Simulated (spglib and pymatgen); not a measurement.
A powder of Ba2As is tetragonal.

Simulated powder pattern, Cu Kα, λ = 1.54184 Å (kinematic, ideal powder, no thermal factors, no anomalous dispersion; the 18 strongest lines at most, above 1 %, up to 2θ = 90°):

```csv
2θ (°),I/Imax (%)
22.84,11
26.58,100
29.68,24
30.31,34
31.73,59
35.14,54
46.65,27
47.08,20
47.50,14
50.55,21
58.02,22
59.11,8.5
59.72,13
60.93,18
70.67,9.9
71.88,8.1
74.29,9.0
84.92,8.6
```

### Question
Assign Miller indices and find the cell.

### Answer
Centring I, a = 5.1070 Å, b = 5.1070 Å, c = 18.0578 Å, α = 90.00°, β = 90.00°, γ = 90.00°. Lines: 22.84° (103), 26.58° (112), 29.68° (006), 30.31° (105), 31.73° (114), 35.14° (200), 46.65° (206), 47.08° (215), 47.50° (118), 50.55° (220)+(0 0 10), 58.02° (312), 59.11° (1 0 11), 59.72° (226), 60.93° (314), 70.67° (2 1 11), 71.88° (318), 74.29° (400)+(2 2 10), 84.92° (420). The structure behind the pattern has space group I4/mmm (No. 139); the lines alone need not fix it.

Structure: Materials Project mp-2768, relaxed with DFT. (spglib and pymatgen; tolerance 0.01 Å.)
